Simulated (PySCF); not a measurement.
Gas-phase reaction: 2 BCl + Cl₂ ⇌ 2 BCl₂

Computed with PySCF and rigid-rotor harmonic-oscillator thermochemistry at 1 bar. Table values come from the NASA 1993 polynomials. After a fit of one offset per element over all species, the range-separated, M06-2X, PBE0/def2-QZVP and CCSD(T)/def2-TZVPP enthalpies, where run, lie to one side of the table for BCl (+35 kJ/mol), BCl₂ (+48 kJ/mol): a fault of the table's entry, another state or a shared error of the levels is possible; this was not checked at source. † marks an energy on the PBE0/def2-TZVP geometry and frequencies. MP2 and CCSD(T) freeze the core. Open shells (unrestricted): BCl₂ (multiplicity 2); the rest are closed-shell singlets. B3LYP is the form with VWN-RPA correlation. MP2 isn't extrapolated to the basis-set limit. CCSD(T) isn't extrapolated to the basis-set limit. The table's entry may be an old estimate for BCl, BCl₂ (not checked at source).

| level | ΔH°(298 K), kJ |
|---|---|
| table | -441.8 |
| B3LYP/def2-TZVP† | ? |
| BLYP/def2-TZVP† | -425.7 |
| CCSD(T)/def2-SVP† | -454.8 |
| CCSD(T)/def2-TZVPP† | -416.1 |
| HF/def2-TZVP† | ? |
| M06-2X/def2-TZVP† | -457.1 |
| MP2/def2-TZVPP† | ? |
| PBE0/def2-QZVP† | ? |
| PBE0/def2-SVP† | -534.6 |
| LDA/def2-TZVP† | -509.0 |
| ωB97X-V/def2-TZVP† | -449.7 |

Task: Some entries are withheld; supply them.

Result: 
- B3LYP/def2-TZVP†, ΔH°(298 K), kJ: -446.7
- HF/def2-TZVP†, ΔH°(298 K), kJ: -492.3
- MP2/def2-TZVPP†, ΔH°(298 K), kJ: -478.4
- PBE0/def2-QZVP†, ΔH°(298 K), kJ: -487.4
